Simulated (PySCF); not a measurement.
Gas-phase reaction: 2 GaF + 4 ClF ⇌ 2 GaCl₂ + 3 F₂

Computed with PySCF (xtb for GFN2) and rigid-rotor harmonic-oscillator thermochemistry at 1 bar. † marks an energy on the PBE0/def2-TZVP geometry and frequencies; other levels use their own. MP2 and CCSD(T) freeze the core. 6-31G* has spherical d functions here. Open shells (unrestricted): GaCl₂ (multiplicity 2); the rest are closed-shell singlets. GFN2 has no spin-polarisation term. B3LYP is the form with VWN-RPA correlation. Ga: all electrons, no relativistic terms. GaCl₂: computed as isolated molecules; such fragments, hydroxides, amides, oligomers or adducts are transient or little studied in the gas. MP2 isn't extrapolated to the basis-set limit. CCSD(T) isn't extrapolated to the basis-set limit.

```json
[
 {"level": "B3LYP/6-31G*", "ΔH°(298 K), kJ": "328"},
 {"level": "B3LYP/def2-TZVP†", "ΔH°(298 K), kJ": "…"},
 {"level": "CCSD(T)/def2-TZVPP†", "ΔH°(298 K), kJ": "…"},
 {"level": "GFN2-xTB", "ΔH°(298 K), kJ": "497"},
 {"level": "MP2/def2-SVP†", "ΔH°(298 K), kJ": "265"},
 {"level": "PBE/def2-TZVP†", "ΔH°(298 K), kJ": "…"},
 {"level": "PBE0/def2-QZVP†", "ΔH°(298 K), kJ": "367"},
 {"level": "PBE0/def2-TZVP", "ΔH°(298 K), kJ": "341"},
 {"level": "ωB97M-V/def2-TZVP†", "ΔH°(298 K), kJ": "…"}
]
```

### Question
Fill in the missing entries.

### Answer

- B3LYP/def2-TZVP†, ΔH°(298 K), kJ: 407
- CCSD(T)/def2-TZVPP†, ΔH°(298 K), kJ: 340
- PBE/def2-TZVP†, ΔH°(298 K), kJ: 355
- ωB97M-V/def2-TZVP†, ΔH°(298 K), kJ: 389
